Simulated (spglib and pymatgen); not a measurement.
## ScFeC2: one structure

A powder of ScFeC$_{2}$ is tetragonal.

Simulated powder pattern, Cu Kα, λ = 1.54184 Å (kinematic, ideal powder, no thermal factors, no anomalous dispersion; the 18 strongest lines at most, above 1 %, up to 2θ = 90°):

```
2θ (°)  I/Imax (%)
------  ----------
12.10           70
24.34           17
29.29           11
36.34           32
36.86           45
39.96          100
45.59           59
54.73           37
56.28          5.2
57.39          3.5
60.75          5.4
64.32           34
67.49          8.5
67.82           25
76.51          6.1
78.45          4.8
81.09           10
88.74          3.9
```

Question: Assign Miller indices and find the cell.

Answer: Centring P, a = 3.3542 Å, b = 3.3542 Å, c = 7.3150 Å, α = 90.00°, β = 90.00°, γ = 90.00°. Lines: 12.10° (001), 24.34° (002), 29.29° (101), 36.34° (102), 36.86° (003), 39.96° (111), 45.59° (112), 54.73° (200), 56.28° (201), 57.39° (104), 60.75° (202), 64.32° (114), 67.49° (212), 67.82° (203), 76.51° (115), 78.45° (006), 81.09° (220), 88.74° (205). The structure behind the pattern has space group P4/nmm, origin choice 1 (No. 129); the lines alone need not fix it.

Structure: Materials Project mp-1080113, relaxed with DFT. Analysis: spglib and pymatgen, 0.01 Å.
